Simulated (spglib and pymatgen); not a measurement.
## Tb6RhBr10: one structure

Space group P-1 (No. 2); a = 7.3380 Å, b = 9.0747 Å, c = 9.2312 Å, α = 108.42°, β = 97.04°, γ = 105.55°

```
atom  site  symmetry       x       y       z
----  ----  --------  ------  ------  ------
Tb      2i         1  0.3674  0.1392  0.1830
Tb      2i         1  0.9705  0.2940  0.0910
Tb      2i         1  0.1268  0.0475  0.7497
Rh      1a        -1  0.0000  0.0000  0.0000
Br      2i         1  0.3561  0.4606  0.2750
Br      2i         1  0.4499  0.8181  0.0840
Br      2i         1  0.7910  0.2615  0.3521
Br      2i         1  0.0879  0.3729  0.8260
Br      2i         1  0.2575  0.0864  0.4614
```

**Question.** Which reflections appear in the electron diffraction pattern down [211]?

**Answer.** one of each Friedel pair, out to 0.57 1/Å (kinematic intensities, thin crystal, no double diffraction; above 0.5 % of the strongest):

```
hkl      g (1/Å)  d (Å)  I (%)
-------  -------  -----  -----
0 1 -1     0.135  7.387    6.8
1 -1 -1    0.203  4.933    0.9
1 -2 0     0.241  4.145    6.1
1 0 -2     0.246  4.062    1.6
0 2 -2     0.271  3.693    1.5
1 -3 1     0.335  2.988    3.0
1 1 -3     0.342  2.926    100
2 -2 -2    0.405  2.467    1.5
0 3 -3     0.406  2.462    0.7
2 -3 -1    0.425  2.355    2.6
2 -1 -3    0.430  2.324    4.5
1 -4 2     0.450  2.223    1.2
1 2 -4     0.458  2.184    3.0
2 -4 0     0.483  2.072    2.3
0 4 -4     0.541  1.847    2.1
1 -5 3     0.574  1.742    0.5
```

Coordinates from mp-1189825 of the Materials Project (computed, not measured). By spglib and pymatgen, symprec 0.01 Å.
